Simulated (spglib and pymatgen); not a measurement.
**KSbMoO₅: a form to analyse**

KSbMoO5: monoclinic, a = 9.3058 Å, b = 11.7217 Å, c = 5.8292 Å, α = 90.00°, β = 107.91°, γ = 90.00°.

Task: Compute d for (221) and (3 0 -1) and their interplanar angle.

Result: d(221) = 2.695 Å, d(3 0 -1) = 3.019 Å, angle between normals 65.9°; both lie in the zone [-2 5 -6].

Task: Give the spacings of the planes (001) and (1 -1 2) and the angle between them.

Result: d(001) = 5.547 Å, d(1 -1 2) = 2.390 Å, angle between normals 19.1°; both lie in the zone [110].

Task: Compute d for (111) and (-2 3 -1) and their interplanar angle.

Result: d(111) = 3.921 Å, d(-2 3 -1) = 2.397 Å, angle between normals 121.1°; both lie in the zone [-4 -1 5].

The structure is the DFT-relaxed one (GGA, GGA+U or r2SCAN) of Materials Project entry mp-561478. Analysis: spglib and pymatgen, 0.01 Å.
